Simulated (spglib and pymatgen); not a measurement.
Simulated powder pattern, Cu Kα, λ = 1.54184 Å (kinematic, ideal powder, no thermal factors, no anomalous dispersion; the 14 strongest lines at most, above 1 %, up to 2θ = 90°):

| 2θ (°) | I/Imax (%) |
|---|---|
| 13.99 | 92 |
| 16.17 | 94 |
| 22.95 | 98 |
| 26.98 | 40 |
| 32.68 | 100 |
| 36.66 | 46 |
| 40.31 | 44 |
| 42.87 | 27 |
| 46.89 | 66 |
| 49.17 | 25 |
| 49.92 | 24 |
| 52.82 | 23 |
| 63.51 | 25 |
| 77.96 | 25 |

Question: To which candidate does the pattern belong?
(A) K3LuCl6, Fm-3m (No. 225), a = b = c = 10.9616 Å, α = β = γ = 90.00°
(B) K2TeCl6, Fm-3m (No. 225), a = b = c = 10.1468 Å, α = β = γ = 90.00°
(C) KLuS2, R-3m, hexagonal axes (No. 166), a = b = 3.9433 Å, c = 21.8921 Å, α = β = 90.00°, γ = 120.00°
(D) KLuO2, R-3m, hexagonal axes (No. 166), a = b = 3.3475 Å, c = 18.4832 Å, α = β = 90.00°, γ = 120.00°

Answer: A, K3LuCl6, Fm-3m (No. 225), a = b = c = 10.9616 Å, α = β = γ = 90.00°

Other candidates: KLuS2, DFT-relaxed, Materials Project mp-1007636; KLuO2, DFT-relaxed, Materials Project mp-1178135; K2TeCl6, DFT-relaxed, Materials Project mp-569149.

Coordinates from mp-1111421 of the Materials Project (computed, not measured). (spglib and pymatgen; tolerance 0.01 Å.)
